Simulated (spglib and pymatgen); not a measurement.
Space group P3₂ (No. 145); a = b = 7.485 Å, c = 13.805 Å, α = β = 90.00°, γ = 120.00°

```tsv
atom	site	symmetry	x	y	z
Sr	3a	1	0.0003	0.5038	0.0816
La	3a	1	0.5002	0.4996	0.2511
Tl	3a	1	0.0027	0.0131	0.1406
As	3a	1	0.4900	0.0003	0.1635
As	3a	1	0.5112	0.5112	0.0032
O	3a	1	0.3030	0.4434	0.0783
O	3a	1	0.3017	0.4541	0.5695
O	3a	1	0.2925	0.8759	0.0804
O	3a	1	0.1358	0.4223	0.2569
O	3a	1	0.6985	0.1414	0.0890
O	3a	1	0.6961	0.1553	0.5970
O	3a	1	0.4190	0.1340	0.2420
O	3a	1	0.4160	0.1239	0.7535
```

Problem. Generate every atomic position in the conventional cell.

Solution. 39 atoms, in fractional coordinates:

```csv
atom,x,y,z
Sr,0.0003,0.5038,0.0816
Sr,0.4962,0.4965,0.7483
Sr,0.5035,0.9997,0.4149
La,0.5002,0.4996,0.2511
La,0.5004,0.0006,0.9178
La,0.9994,0.4998,0.5844
Tl,0.0027,0.0131,0.1406
Tl,0.0104,0.9973,0.4739
Tl,0.9869,0.9896,0.8073
As,0.4900,0.0003,0.1635
As,0.5103,0.5100,0.4968
As,0.9997,0.4897,0.8302
As,0.0000,0.4888,0.3365
As,0.4888,0.0000,0.6699
As,0.5112,0.5112,0.0032
O,0.1404,0.6970,0.4116
O,0.3030,0.4434,0.0783
O,0.5566,0.8596,0.7450
O,0.1524,0.6983,0.9028
O,0.3017,0.4541,0.5695
O,0.5459,0.8476,0.2362
O,0.1241,0.4166,0.7471
O,0.2925,0.8759,0.0804
O,0.5834,0.7075,0.4137
O,0.1358,0.4223,0.2569
O,0.2865,0.8642,0.5902
O,0.5777,0.7135,0.9236
O,0.4429,0.3015,0.4223
O,0.6985,0.1414,0.0890
O,0.8586,0.5571,0.7557
O,0.4592,0.3039,0.9303
O,0.6961,0.1553,0.5970
O,0.8447,0.5408,0.2637
O,0.4190,0.1340,0.2420
O,0.7150,0.5810,0.5753
O,0.8660,0.2850,0.9087
O,0.4160,0.1239,0.7535
O,0.7079,0.5840,0.0868
O,0.8761,0.2921,0.4202
```

Structure: Materials Project mp-685195, relaxed with DFT. (spglib and pymatgen; tolerance 0.01 Å.)
